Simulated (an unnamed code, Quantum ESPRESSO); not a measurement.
# Work function of Y(0001), 4 layers, one monolayer of Cl on fcc sites, part 4 of 6

How much energy does it take to lift an electron out of Y(0001), 4 layers, one monolayer of Cl on fcc sites, and how far do the settings matter?

Quantum ESPRESSO 7.5; plane-wave DFT, PBE, GBRV ultrasoft pseudopotentials; geometry and cross-check by the unnamed code with PAW datasets.

So far. Step 7 (Ground state: open boundaries by the effective …): The upper level is 4.582 eV against 4.588 eV from the periodic run.

**8. Ground state: PBE, PseudoDojo norm-conserving**

Next, another level on the same atoms.

Level of this step: plane-wave DFT, PBE, PseudoDojo norm-conserving pseudopotentials (Quantum ESPRESSO 7.5).

Input file dojo-pbe.in:

```
&control
  prefix = 'dojo-pbe'
  outdir = './out'
  pseudo_dir = './pseudo'
  calculation = 'scf'
  tprnfor = .true.
/
&system
  ibrav = 0
  nat = 5
  ntyp = 2
  ecutwfc = 60
  ecutrho = 240
  occupations = 'smearing'
  smearing = 'mv'
  degauss = 0.02
  assume_isolated = 'esm'
  esm_bc = 'bc1'
/
&electrons
  conv_thr = 1e-07
  mixing_beta = 0.4
  electron_maxstep = 120
  mixing_mode = 'local-TF'
/
ATOMIC_SPECIES
  Y   88.9058  Y.dojo-sr-pbe-0.4.1-standard.upf
  Cl  35.4500  Cl.dojo-sr-pbe-0.4.1-standard.upf
CELL_PARAMETERS angstrom
  3.64999999999238 0.00000000000000 0.00000000000000
  1.82499999999619 3.16099272380660 0.00000000000000
  0.00000000000000 0.00000000000000 27.60122500000000
ATOMIC_POSITIONS crystal
  Y   0.666666666667 0.666666666667 -0.188375361490
  Y   -0.000000000000 -0.000000000000 -0.084500442890
  Y   0.666666666667 0.666666666667 0.020052949358
  Y   -0.000000000000 -0.000000000000 0.123629103872
  Cl  0.333333333333 0.333333333333 0.188375361490
K_POINTS automatic
  6 6 1 0 0 0
```

On the command line:

```sh
> OMP_NUM_THREADS=1 mpirun -n 2 pw.x -nk 2 -in dojo-pbe.in > dojo-pbe.out
```

The program printed:

```text
[banner, memory and clock lines left out]
Program PWSCF v.7.5 starts
[citation notice left out]

[...]
Message from routine setup:
[...]
bravais-lattice index     =            0
     lattice parameter (alat)  =       6.8975  a.u.
     unit-cell volume          =    2149.0243 (a.u.)^3
     number of atoms/cell      =            5
     number of atomic types    =            2
     number of electrons       =        51.00
     number of Kohn-Sham states=           31
     kinetic-energy cutoff     =      60.0000  Ry
     charge density cutoff     =     240.0000  Ry
     scf convergence threshold =      1.0E-07
     mixing beta               =       0.4000
     number of iterations used =            8  local-TF  mixing
     Exchange-correlation= PBE
                           (   1   4   3   4   0   0   0)

     Effective Screening Medium Method
     Boundary Conditions: Vacuum-Slab-Vacuum
     total charge in unit cell        =   0.0000
     grid points for fit at edges     =        4

[...]
PseudoPot. # 1 for Y  read from file:
     ./pseudo/Y.dojo-sr-pbe-0.4.1-standard.upf
     Pseudo is Norm-conserving + core correction, Zval = 11.0
     Generated using ONCVPSP code by D. R. Hamann
     Using radial grid of 1766 points,  6 beta functions with:
                l(1) =   0
                l(2) =   0
                l(3) =   1
                l(4) =   1
                l(5) =   2
                l(6) =   2

     PseudoPot. # 2 for Cl read from file:
     ./pseudo/Cl.dojo-sr-pbe-0.4.1-standard.upf
     Pseudo is Norm-conserving + core correction, Zval =  7.0
     Generated using ONCVPSP code by D. R. Hamann
     Using radial grid of 1028 points,  6 beta functions with:
                l(1) =   0
                l(2) =   0
                l(3) =   1
                l(4) =   1
                l(5) =   2
                l(6) =   2

     atomic species   valence    mass     pseudopotential
     Y                11.00    88.90580     Y ( 1.00)
     Cl                7.00    35.45000     Cl( 1.00)

      6 Sym. Ops. (no inversion) found

[...]
number of k points=     7  Marzari-Vanderbilt smearing, width (Ry)=  0.0200
[...]
Dense  grid:   134489 G-vectors     FFT dimensions: (  36,  36, 270)

     Initial potential from superposition of free atoms

     starting charge      50.9821, renormalised to      51.0000

     negative rho (up, down):  4.045E-05 0.000E+00
     Starting wfcs are   44 randomized atomic wfcs

     Self-consistent Calculation

     iteration #  1     ecut=    60.00 Ry     beta= 0.40
     Davidson diagonalization with overlap
     ethr =  1.00E-02,  avg # of iterations =  1.1

     total energy              =    -359.13252608 Ry
     estimated scf accuracy    <       0.67611229 Ry

     iteration #  2     ecut=    60.00 Ry     beta= 0.40
[...]
total energy              =    -359.23904475 Ry
     estimated scf accuracy    <       0.55294758 Ry

     iteration #  3     ecut=    60.00 Ry     beta= 0.40
[...]
total energy              =    -359.22862791 Ry
     estimated scf accuracy    <       0.23937870 Ry

     iteration #  4     ecut=    60.00 Ry     beta= 0.40
[...]
total energy              =    -359.33313856 Ry
     estimated scf accuracy    <       0.15160914 Ry

     iteration #  5     ecut=    60.00 Ry     beta= 0.40
[...]
total energy              =    -359.32920975 Ry
     estimated scf accuracy    <       0.12987159 Ry

     iteration #  6     ecut=    60.00 Ry     beta= 0.40
[...]
total energy              =    -359.33034298 Ry
     estimated scf accuracy    <       0.18765221 Ry

[...]
iteration # 45     ecut=    60.00 Ry     beta= 0.40
[...]
total energy              =    -359.34547479 Ry
     estimated scf accuracy    <       0.00000013 Ry

     iteration # 46     ecut=    60.00 Ry     beta= 0.40
[...]
negative rho (up, down):  1.990E-06 0.000E+00

[...]
total energy              =    -359.34547184 Ry
     estimated scf accuracy    <       0.00000025 Ry

     iteration # 47     ecut=    60.00 Ry     beta= 0.40
[...]
negative rho (up, down):  1.206E-06 0.000E+00

[...]
total energy              =    -359.34547240 Ry
     estimated scf accuracy    <       0.00000014 Ry

     iteration # 48     ecut=    60.00 Ry     beta= 0.40
[...]
End of self-consistent calculation

          k = 0.0000 0.0000 0.0000 ( 17007 PWs)   bands (ev):

   -47.1228 -46.9550 -46.5883 -46.5107 -27.1943 -27.0865 -26.8900 -26.8900
   -26.7609 -26.7609 -26.6675 -26.3891 -26.3891 -26.3832 -26.3222 -26.3222
   -20.5071  -9.5004  -8.2338  -7.9456  -7.9456  -7.3676  -6.3055  -5.0575
    -3.8037  -3.2370  -2.7966  -2.3783  -2.3775  -2.2645  -2.2640

          k = 0.0000 0.1925 0.0000 ( 16919 PWs)   bands (ev):

   -47.1143 -46.9459 -46.5791 -46.5032 -27.1763 -27.0573 -26.9843 -26.9114
   -26.8732 -26.7840 -26.6515 -26.4882 -26.4128 -26.4053 -26.3736 -26.3404
   -20.4340  -9.2770  -8.5465  -8.0387  -7.6894  -6.8626  -5.8245  -4.8002
    -3.8245  -3.6334  -3.0786  -3.0319  -2.7791  -2.3674  -2.0090

[...]
the Fermi energy is    -3.9444 ev

!    total energy              =    -359.34547314 Ry
     estimated scf accuracy    <       0.00000004 Ry
     smearing contrib. (-TS)   =      -0.00385312 Ry
     internal energy E=F+TS    =    -359.34162002 Ry

     The total energy is F=E-TS. E is the sum of the following terms:
     one-electron contribution =    6273.42866173 Ry
     hartree contribution      =   -3147.61881986 Ry
     xc contribution           =     -72.50656875 Ry
     ewald contribution        =   -3412.64489314 Ry

     convergence has been achieved in  48 iterations

     Forces acting on atoms (cartesian axes, Ry/au):

     atom    1 type  1   force =     0.00000000    0.00000000    0.00665687
     atom    2 type  1   force =     0.00000000    0.00000000   -0.00543183
     atom    3 type  1   force =     0.00000000    0.00000000   -0.00015900
     atom    4 type  1   force =     0.00000000    0.00000000   -0.00113673
     atom    5 type  2   force =     0.00000000    0.00000000    0.00036130

     Total force =     0.008676     Total SCF correction =     0.000992
     SCF correction compared to forces is large: reduce conv_thr to get better values

[...]
```

Read from the output:

| Item | Value |
| --- | --- |
| free energy | -4889.1442 eV |
| Fermi energy | -3.944 eV |
| vacuum line at the lower end of the cell, over the Fermi level | 3.298 eV |
| vacuum line at the upper end of the cell, over the Fermi level | 4.591 eV |

The potential energy, planar mean oscillates, so the rows of the table below give means over windows of 2.86 Å about each position, cut where the curve ends. Its maxima inside the range that stand out by 2 % of the span (Å: eV): -3.8: 0.959, -0.9: 0.756, 1.9: 0.946, 4.5: -3.35. Its minima: -5.2: -20.5, -2.4: -20.1, 0.5: -20.0, 3.4: -20.3, 5.2: -10.8.

Electrostatic potential energy of an electron; zero at the Fermi level. The potential energy, planar mean by z; means over each step:

```tsv
z (Å)	potential energy, planar mean (eV)
-12.37	3.30
-9.51	3.27
-6.65	-2.51
-3.79	-7.12
-0.93	-7.05
1.93	-7.15
4.79	-7.30
7.65	4.46
10.51	4.59
13.37	4.59
```

The upper face goes from 4.582 eV (PBE, GBRV) to 4.591 eV, a change of +0.010 eV, a small one, from the pseudopotentials and their cutoffs.

**9. Self-consistent run: RPBE, GBRV ultrasoft**

Level of this step: plane-wave DFT, RPBE, GBRV ultrasoft pseudopotentials made under PBE (Quantum ESPRESSO 7.5). input_dft overrides the functional of the files.

gbrv-rpbe.in is the input of step 8 with these lines changed:

```diff
@@ -1,3 +1,3 @@
 &control
-  prefix = 'dojo-pbe'
+  prefix = 'gbrv-rpbe'
   outdir = './out'
@@ -11,4 +11,5 @@
   ntyp = 2
-  ecutwfc = 60
-  ecutrho = 240
+  ecutwfc = 40
+  ecutrho = 200
+  input_dft = 'rpbe'
   occupations = 'smearing'
@@ -26,4 +27,4 @@
 ATOMIC_SPECIES
-  Y   88.9058  Y.dojo-sr-pbe-0.4.1-standard.upf
-  Cl  35.4500  Cl.dojo-sr-pbe-0.4.1-standard.upf
+  Y   88.9058  y_pbe_v1.4.uspp.F.UPF
+  Cl  35.4500  cl_pbe_v1.4.uspp.F.UPF
 CELL_PARAMETERS angstrom
```

On the command line:

```sh
> OMP_NUM_THREADS=1 mpirun -n 2 pw.x -nk 2 -in gbrv-rpbe.in > gbrv-rpbe.out
```

The program printed:

```text
[banner, memory and clock lines left out]
Program PWSCF v.7.5 starts
[citation notice left out]

[...]
Message from routine setup:
[...]
bravais-lattice index     =            0
     lattice parameter (alat)  =       6.8975  a.u.
     unit-cell volume          =    2149.0243 (a.u.)^3
     number of atoms/cell      =            5
     number of atomic types    =            2
     number of electrons       =        51.00
     number of Kohn-Sham states=           31
     kinetic-energy cutoff     =      40.0000  Ry
     charge density cutoff     =     200.0000  Ry
     scf convergence threshold =      1.0E-07
     mixing beta               =       0.4000
     number of iterations used =            8  local-TF  mixing
     Exchange-correlation= RPBE
                           (   1   4  44   4   0   0   0)

     Effective Screening Medium Method
     Boundary Conditions: Vacuum-Slab-Vacuum
     total charge in unit cell        =   0.0000
     grid points for fit at edges     =        4

[...]
PseudoPot. # 1 for Y  read from file:
     ./pseudo/y_pbe_v1.4.uspp.F.UPF
     Pseudo is Ultrasoft + core correction, Zval = 11.0
     Generated by new atomic code, or converted to UPF format
     Using radial grid of  885 points,  6 beta functions with:
                l(1) =   0
                l(2) =   0
                l(3) =   1
                l(4) =   1
                l(5) =   2
                l(6) =   2
     Q(r) pseudized with  8 coefficients,  rinner =    1.200   1.200   1.200
                                                       1.200   1.200

     PseudoPot. # 2 for Cl read from file:
     ./pseudo/cl_pbe_v1.4.uspp.F.UPF
     Pseudo is Ultrasoft + core correction, Zval =  7.0
     Generated by new atomic code, or converted to UPF format
     Using radial grid of  909 points,  6 beta functions with:
                l(1) =   0
                l(2) =   0
                l(3) =   1
                l(4) =   1
                l(5) =   2
                l(6) =   2
     Q(r) pseudized with  8 coefficients,  rinner =    1.300   1.300   1.300
                                                       1.300   1.300

     atomic species   valence    mass     pseudopotential
     Y                11.00    88.90580     Y ( 1.00)
     Cl                7.00    35.45000     Cl( 1.00)

      6 Sym. Ops. (no inversion) found

[...]
number of k points=     7  Marzari-Vanderbilt smearing, width (Ry)=  0.0200
[...]
Dense  grid:   102583 G-vectors     FFT dimensions: (  32,  32, 240)

     Smooth grid:    73219 G-vectors     FFT dimensions: (  27,  27, 216)

     Initial potential from superposition of free atoms

     starting charge      50.9821, renormalised to      51.0000

     negative rho (up, down):  1.521E-02 0.000E+00
     Starting wfcs are   56 randomized atomic wfcs

     Self-consistent Calculation

     iteration #  1     ecut=    40.00 Ry     beta= 0.40
     Davidson diagonalization with overlap
     ethr =  1.00E-02,  avg # of iterations =  1.0

     negative rho (up, down):  1.534E-02 0.000E+00

     total energy              =    -404.90361031 Ry
     estimated scf accuracy    <       1.16981979 Ry

     iteration #  2     ecut=    40.00 Ry     beta= 0.40
[...]
negative rho (up, down):  1.607E-02 0.000E+00

[...]
total energy              =    -404.88064904 Ry
     estimated scf accuracy    <       0.52185642 Ry

     iteration #  3     ecut=    40.00 Ry     beta= 0.40
[...]
negative rho (up, down):  1.577E-02 0.000E+00

[...]
total energy              =    -404.91763932 Ry
     estimated scf accuracy    <       0.07088376 Ry

     iteration #  4     ecut=    40.00 Ry     beta= 0.40
[...]
c_bands:  2 eigenvalues not converged
[...]
negative rho (up, down):  1.558E-02 0.000E+00

[...]
total energy              =    -404.97997518 Ry
     estimated scf accuracy    <       0.07515069 Ry

     iteration #  5     ecut=    40.00 Ry     beta= 0.40
[...]
negative rho (up, down):  1.605E-02 0.000E+00

[...]
total energy              =    -404.99073364 Ry
     estimated scf accuracy    <       0.07484917 Ry

     iteration #  6     ecut=    40.00 Ry     beta= 0.40
[...]
negative rho (up, down):  1.554E-02 0.000E+00

[...]
total energy              =    -404.98546023 Ry
     estimated scf accuracy    <       0.12247543 Ry

[...]
iteration # 49     ecut=    40.00 Ry     beta= 0.40
[...]
c_bands:  1 eigenvalues not converged
[...]
negative rho (up, down):  1.486E-02 0.000E+00

[...]
total energy              =    -404.97426153 Ry
     estimated scf accuracy    <       0.00000216 Ry

     iteration # 50     ecut=    40.00 Ry     beta= 0.40
[...]
c_bands:  1 eigenvalues not converged
[...]
negative rho (up, down):  1.486E-02 0.000E+00

[...]
total energy              =    -404.97426276 Ry
     estimated scf accuracy    <       0.00000021 Ry

     iteration # 51     ecut=    40.00 Ry     beta= 0.40
[...]
c_bands:  1 eigenvalues not converged
[...]
negative rho (up, down):  1.486E-02 0.000E+00

[...]
total energy              =    -404.97426265 Ry
     estimated scf accuracy    <       0.00000020 Ry

     iteration # 52     ecut=    40.00 Ry     beta= 0.40
[...]
c_bands:  1 eigenvalues not converged
[...]
negative rho (up, down):  1.486E-02 0.000E+00

[...]
End of self-consistent calculation

          k = 0.0000 0.0000 0.0000 (  9063 PWs)   bands (ev):

   -47.1052 -46.9537 -46.5658 -46.4837 -27.1716 -27.0700 -26.8637 -26.8637
   -26.7480 -26.7480 -26.6334 -26.3582 -26.3582 -26.3506 -26.2873 -26.2873
   -20.4456  -9.4185  -8.1336  -7.8923  -7.8923  -7.2694  -6.2053  -4.9668
    -3.7000  -3.1510  -2.6844  -2.2739  -2.2706  -2.1469  -2.1454

          k = 0.0000 0.1925 0.0000 (  9124 PWs)   bands (ev):

   -47.0968 -46.9448 -46.5567 -46.4761 -27.1541 -27.0416 -26.9568 -26.8848
   -26.8580 -26.7708 -26.6176 -26.4561 -26.3816 -26.3702 -26.3407 -26.3054
   -20.3737  -9.1998  -8.4739  -7.9834  -7.5919  -6.7678  -5.7297  -4.7097
    -3.7326  -3.5277  -2.9632  -2.9187  -2.6607  -2.2597  -2.0053

[...]
the Fermi energy is    -3.8468 ev

!    total energy              =    -404.97426541 Ry
     estimated scf accuracy    <       0.00000005 Ry
     smearing contrib. (-TS)   =      -0.00386806 Ry
     internal energy E=F+TS    =    -404.97039735 Ry

     The total energy is F=E-TS. E is the sum of the following terms:
     one-electron contribution =    6274.34415890 Ry
     hartree contribution      =   -3147.60395461 Ry
     xc contribution           =    -119.06570850 Ry
     ewald contribution        =   -3412.64489314 Ry

     convergence has been achieved in  52 iterations

     negative rho (up, down):  1.486E-02 0.000E+00

     Forces acting on atoms (cartesian axes, Ry/au):

     atom    1 type  1   force =     0.00000000    0.00000000    0.00230076
     atom    2 type  1   force =    -0.00000000   -0.00000000   -0.00467704
     atom    3 type  1   force =     0.00000000    0.00000000   -0.00008399
     atom    4 type  1   force =     0.00000000    0.00000000   -0.00381013
     atom    5 type  2   force =     0.00000000    0.00000000    0.00689223

     Total force =     0.009444     Total SCF correction =     0.001273
     SCF correction compared to forces is large: reduce conv_thr to get better values

[...]
```

Numbers from this step:

| Item | Value |
| --- | --- |
| free energy | -5509.9556 eV |
| Fermi energy | -3.847 eV |
| vacuum line at the lower end of the cell, over the Fermi level | 3.191 eV |
| vacuum line at the upper end of the cell, over the Fermi level | 4.503 eV |

The potential energy, planar mean oscillates, so the rows of the table below give means over windows of 2.88 Å about each position, cut where the curve ends. Its maxima inside the range that stand out by 2 % of the span (Å: eV): -3.8: 0.856, -0.9: 0.669, 2.0: 0.882, 4.5: -3.44. Its minima: -5.2: -20.5, -2.3: -20.1, 0.6: -20.1, 3.5: -20.5, 5.2: -12.0.

Electrostatic potential energy of an electron; zero at the Fermi level. The potential energy, planar mean by z; means over each step:

```tsv
z (Å)	potential energy, planar mean (eV)
-12.36	3.19
-9.48	3.16
-6.60	-3.19
-3.72	-7.50
-0.84	-7.41
2.04	-7.53
4.92	-6.70
7.80	4.42
10.68	4.50
13.56	4.50
```

The upper face goes from 4.582 eV (PBE, GBRV) to 4.503 eV, a change of -0.079 eV.

[end of part 4 of 6]

[Logs are printed without paths, hosts, clocks, repeated set-up lines and the standing remarks that a program may print on its own settings, such as how far it seeks lower states.]

[Hosts, paths, dates, database ids (printed as entryN), source tags and the programs' standing remarks are cut or masked in the printed files.]

[Maps of the electrostatic potential energy from the unnamed code leave out the sawtooth potential of an applied field or a dipole correction, so their vacuum need not be flat; planar profiles and work functions include it.]
